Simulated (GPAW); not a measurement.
# NbCo: a list in the functional

How far do the magnetic results of NbCo hang on the functional?

Calculated with GPAW 26.7.0; several functionals; plane waves with GPAW's PAW setups, scalar-relativistic.

Report form: the programs' logs are mostly left out.

**1. The starting structure**

Symmetry: Pm-3m, No. 221, cubic system. The conventional cell has a = 3.082 Å, b = 3.082 Å, c = 3.082 Å, α = 90.00°, β = 90.00°, γ = 90.00°. Nearest to Nb lie 8 Co at 2.67 Å. Nearest to Co lie 8 Nb at 2.67 Å. Farther neighbours are not listed.

The cell comes from a database of computed structures and need not be the stable phase.

**2. Set 1 (LDA), start ferro +**

Each set takes another functional on the same cell and mesh.

The input, order1.py:

```python
import json
import numpy as np
from ase import Atoms
from ase.parallel import paropen, parprint
from gpaw import GPAW

atoms = Atoms(['Nb', 'Co'],
    cell=[[3.08203, 0.0, 0.0],
         [0.0, 3.08203, 0.0],
         [0.0, 0.0, 3.08203]],
    scaled_positions=[[0.0, 0.0, 0.0],
         [0.5, 0.5, 0.5]],
    pbc=True,
    magmoms=[0.0, 2.0])
atoms.calc = GPAW(mode={'name': 'pw', 'ecut': 550},
    xc='LDA',
    kpts={'size': (10, 10, 10), 'gamma': True},
    occupations={'name': 'fermi-dirac', 'width': 0.05},
    convergence={'density': 1e-05, 'energy': 1e-05},
    maxiter=200,
    eigensolver='davidson',
    symmetry={'tolerance': 1e-4},
    txt='order1.txt')
e = atoms.get_potential_energy(force_consistent=True)
res = {'free_energy': e, 'energy_sigma0': atoms.get_potential_energy(), 'fermi_energy': atoms.calc.get_fermi_level()}
res['moments'] = atoms.get_magnetic_moments().tolist()
res['total'] = atoms.get_magnetic_moment()
parprint('site moments (muB):', np.round(res['moments'], 3))
parprint(f"total moment: {res['total']:.3f} muB")
parprint(f'free energy: {e:.6f} eV')
atoms.calc.write('order1.gpw')
with paropen('results.json', 'w') as f:
    json.dump(res, f)
```

Launch:

```sh
OMP_NUM_THREADS=1 python3 order1.py > order1.log
```

Run time: 89 s. Hardware: 1 MPI rank of Arm Neoverse N1, shared host; peak memory 0.18 GiB.

This step gave:

* magnetization: 1.024 μB
* final state: ferromagnetic
* largest moment: 0.8539 μB

After 18 cycles the largest moment stands at 0.854 μB.

**3. Set 1 (LDA), start antiferro q=(1/2,1/2,1/2) +-**

The second start gives the energy difference between the two end states, the quantity that is followed from set to set. Its q is in fractions of the reciprocal vectors of the first run's cell.

The input, order2.py:

```python
import json
import numpy as np
from ase import Atoms
from ase.parallel import paropen, parprint
from gpaw import GPAW

atoms = Atoms(['Nb', 'Nb', 'Co', 'Co'],
    cell=[[6.16406, 0.0, 0.0],
         [3.08203, 3.08203, 0.0],
         [3.08203, 0.0, 3.08203]],
    scaled_positions=[[0.0, 0.0, 0.0],
         [0.5, 0.0, 0.0],
         [0.75, 0.5, 0.5],
         [0.25, 0.5, 0.5]],
    pbc=True,
    magmoms=[0.0, 0.0, 2.0, -2.0])
atoms.calc = GPAW(mode={'name': 'pw', 'ecut': 550},
    xc='LDA',
    kpts={'size': (5, 10, 10), 'gamma': True},
    occupations={'name': 'fermi-dirac', 'width': 0.05},
    convergence={'density': 1e-05, 'energy': 1e-05},
    maxiter=200,
    eigensolver='davidson',
    symmetry={'tolerance': 1e-4},
    txt='order2.txt')
e = atoms.get_potential_energy(force_consistent=True)
res = {'free_energy': e, 'energy_sigma0': atoms.get_potential_energy(), 'fermi_energy': atoms.calc.get_fermi_level()}
res['moments'] = atoms.get_magnetic_moments().tolist()
res['total'] = atoms.get_magnetic_moment()
parprint('site moments (muB):', np.round(res['moments'], 3))
parprint(f"total moment: {res['total']:.3f} muB")
parprint(f'free energy: {e:.6f} eV')
atoms.calc.write('order2.gpw')
with paropen('results.json', 'w') as f:
    json.dump(res, f)
```

Launch:

```sh
OMP_NUM_THREADS=1 python3 order2.py > order2.log
```

It took 15 min on 1 MPI rank; peak memory 0.41 GiB.

Spin moment in the augmentation sphere by atom:

```csv
atom,spin moment in the augmentation sphere (μB)
Nb1,0.00
Nb2,0.00
Co3,1.01
Co4,-1.01
```

This step gave:

```
magnetization : 0 μB
final state   : antiferromagnetic
```

This start lies -22.9 meV a seeded atom from the first; its largest moment is 1.01 μB.

**4. Set 2 (revPBE), start ferro +**

order1.py is the script of step 2 with these lines changed:

```diff
@@ -15,3 +15,3 @@
 atoms.calc = GPAW(mode={'name': 'pw', 'ecut': 550},
-    xc='LDA',
+    xc='revPBE',
     kpts={'size': (10, 10, 10), 'gamma': True},
```

Launch:

```sh
OMP_NUM_THREADS=1 python3 order1.py > order1.log
```

Wall time 80 s (1 MPI rank); peak memory 0.18 GiB.

Read from the output:

```
magnetization  : 1.756 μB
final state    : ferromagnetic
largest moment : 1.443 μB
```

The largest moment moves by +0.59 μB from set 1, at 0.91 times its CPU time.

**5. Set 2 (revPBE), start antiferro q=(1/2,1/2,1/2) +-**

order2.py is the script of step 3 with these lines changed:

```diff
@@ -17,3 +17,3 @@
 atoms.calc = GPAW(mode={'name': 'pw', 'ecut': 550},
-    xc='LDA',
+    xc='revPBE',
     kpts={'size': (5, 10, 10), 'gamma': True},
```

Launch:

```sh
OMP_NUM_THREADS=1 python3 order2.py > order2.log
```

Elapsed: 14 min, on 1 MPI rank; peak memory 0.41 GiB.

This step gave:

```yaml
magnetization: 0 μB
final_state: antiferromagnetic
largest_moment: 1.320 μB
```

This start lies -2.8 meV a seeded atom from the first, a change of +20.2 meV since set 1; its largest moment is 1.32 μB.

**6. Set 3 (PBE), start ferro +**

order1.py is the script of step 4 with these lines changed:

```diff
@@ -15,3 +15,3 @@
 atoms.calc = GPAW(mode={'name': 'pw', 'ecut': 550},
-    xc='revPBE',
+    xc='PBE',
     kpts={'size': (10, 10, 10), 'gamma': True},
```

Launch:

```sh
OMP_NUM_THREADS=1 python3 order1.py > order1.log
```

The job ended after 76 s (1 MPI rank; peak memory 0.18 GiB).

This step gave:

```yaml
magnetization: 1.741 μB
final_state: ferromagnetic
largest_moment: 1.422 μB
```

The largest moment moves by -0.02 μB from set 2, at 0.95 times its CPU time.

**7. Set 3 (PBE), start antiferro q=(1/2,1/2,1/2) +-**

order2.py is the script of step 5 with these lines changed:

```diff
@@ -17,3 +17,3 @@
 atoms.calc = GPAW(mode={'name': 'pw', 'ecut': 550},
-    xc='revPBE',
+    xc='PBE',
     kpts={'size': (5, 10, 10), 'gamma': True},
```

Launch:

```sh
OMP_NUM_THREADS=1 python3 order2.py > order2.log
```

Elapsed: 14 min, on 1 MPI rank; peak memory 0.41 GiB.

Read from the output:

```
magnetization  : 0 μB
final state    : antiferromagnetic
largest moment : 1.290 μB
```

This start lies -6.9 meV a seeded atom from the first, a change of -4.1 meV since set 2; its largest moment is 1.29 μB.

**8. Set 4 (RPBE), start ferro +**

order1.py is the script of step 6 with these lines changed:

```diff
@@ -15,3 +15,3 @@
 atoms.calc = GPAW(mode={'name': 'pw', 'ecut': 550},
-    xc='PBE',
+    xc='RPBE',
     kpts={'size': (10, 10, 10), 'gamma': True},
```

Launch:

```sh
OMP_NUM_THREADS=1 python3 order1.py > order1.log
```

Elapsed: 80 s, on 1 MPI rank; peak memory 0.18 GiB.

This step gave:

```
magnetization  : 1.762 μB
final state    : ferromagnetic
largest moment : 1.450 μB
```

The largest moment moves by +0.03 μB from set 3, at 1.0 times its CPU time.

**9. Set 4 (RPBE), start antiferro q=(1/2,1/2,1/2) +-**

order2.py is the script of step 7 with these lines changed:

```diff
@@ -17,3 +17,3 @@
 atoms.calc = GPAW(mode={'name': 'pw', 'ecut': 550},
-    xc='PBE',
+    xc='RPBE',
     kpts={'size': (5, 10, 10), 'gamma': True},
```

Launch:

```sh
OMP_NUM_THREADS=1 python3 order2.py > order2.log
```

Elapsed: 14 min, on 1 MPI rank; peak memory 0.41 GiB.

Numbers from this step:

- magnetization: 0 μB
- final state: antiferromagnetic
- largest moment: 1.331 μB

This start lies -1.3 meV a seeded atom from the first, a change of +5.6 meV since set 3; its largest moment is 1.33 μB.

**10. Set 5 (TPSS), start ferro +**

order1.py is the script of step 8 with these lines changed:

```diff
@@ -15,3 +15,3 @@
 atoms.calc = GPAW(mode={'name': 'pw', 'ecut': 550},
-    xc='RPBE',
+    xc='TPSS',
     kpts={'size': (10, 10, 10), 'gamma': True},
```

Launch:

```sh
OMP_NUM_THREADS=1 python3 order1.py > order1.log
```

Wall time 25 s (1 MPI rank); peak memory 0.34 GiB.

The run ended with an error.

**11. Set 5 (TPSS), start antiferro q=(1/2,1/2,1/2) +-**

order2.py is the script of step 9 with these lines changed:

```diff
@@ -17,3 +17,3 @@
 atoms.calc = GPAW(mode={'name': 'pw', 'ecut': 550},
-    xc='RPBE',
+    xc='TPSS',
     kpts={'size': (5, 10, 10), 'gamma': True},
```

Launch:

```sh
OMP_NUM_THREADS=1 python3 order2.py > order2.log
```

Elapsed: 34 min, on 1 MPI rank; peak memory 0.57 GiB.

The run was cut off at its time limit.

It was cut off while still iterating. More time helps where the residual falls; where it has stalled, the mixing must change.

**12. The sets together**

List, by row:

```
set  functional  state from the first start  state from the second start  second less first (meV a seeded atom)  moment, first (μB)  moment, second (μB)  CPU time (s)
   1         LDA               ferromagnetic            antiferromagnetic                                 -22.93              0.8539                1.014         998.8
   2      revPBE               ferromagnetic            antiferromagnetic                                 -2.755               1.443                 1.32         932.8
   3         PBE               ferromagnetic            antiferromagnetic                                 -6.882               1.422                 1.29         942.2
   4        RPBE               ferromagnetic            antiferromagnetic                                 -1.314                1.45                1.331         923.9
```

**13. What came out**

| Quantity | Value |
| --- | --- |
| range of the moment in the table, second start | 1.01 to 1.33 μB |
| range of CPU time | 15 min to 17 min |
| range of the energy difference | -22.9 to -1.31 meV a seeded atom |

In words: For the second start the functionals give moments from 1.01 to 1.33 μB and energy differences from -22.9 to -1.31 meV a seeded atom, a spread that no finer setting would remove; all use the same cell, so differences in their own lattice constants don't enter. The second start ends lower on every set of the table. The other start's moment moves more, from 0.85 to 1.45 μB. Set 5 gave no pair of finished runs and is missing from the table.

[Logs and program files are shortened in this print: banners, set-up blocks, solver, clock and traceback lines can be left out without a mark of their own.]

[Logs are printed without paths, hosts, clocks, repeated set-up lines and the standing remarks that a program may print on its own settings, such as how far it seeks lower states.]

[Hosts, paths, dates, database ids (printed as entryN), source tags and the programs' standing remarks are cut or masked in the printed files.]

[Where a cell is said to come from a database of computed structures, the database is the Materials Project.]
